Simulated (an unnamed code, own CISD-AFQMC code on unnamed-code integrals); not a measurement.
H4N2Si, SMILES `N[Si]N` (excited triplet) (charge 0, multiplicity 3). This triplet is an excited state, 2.50 eV above the relaxed singlet at the level frozen-core CCSD(T)/cc-pVTZ // PBE0-D3(BJ)/def2-TZVP (unnamed code).

Z-matrix (Å, degrees):
```
Si
N 1 1.7249
H 2 1.0080 1 120.19
H 2 1.0080 3 111.49 1 148.70
N 1 1.7249 2 121.25 3 -106.99
H 5 1.0080 1 120.19 2 -107.00
H 5 1.0080 6 111.49 1 148.69
```
Charge 0, spin multiplicity 3.

Frozen-core correlation energies in cc-pVDZ at a geometry from PBE0-D3(BJ)/def2-TZVP, on an HF energy of -400.12549 Ha (<S^2> = 2.01). Wave-function levels are from the unnamed code, the walk from an own CISD-AFQMC code on the unnamed code integrals (time step 0.005/Ha, trial state from CCSD amplitudes, largest double 0.03).

| level | correlation energy (mHa) |
|---|---|
| MP2 | -408.0 |
| CCSD | -437.9 |
| CCSD(T) | -449.7 |

Task: What correlation energy does phaseless AFQMC give, and where does it lie among these levels?

Result: -451.4 ± 0.4 mHa (one standard error). AFQMC minus each level: MP2 -43.4 mHa, CCSD -13.5 mHa, CCSD(T) -1.8 mHa.
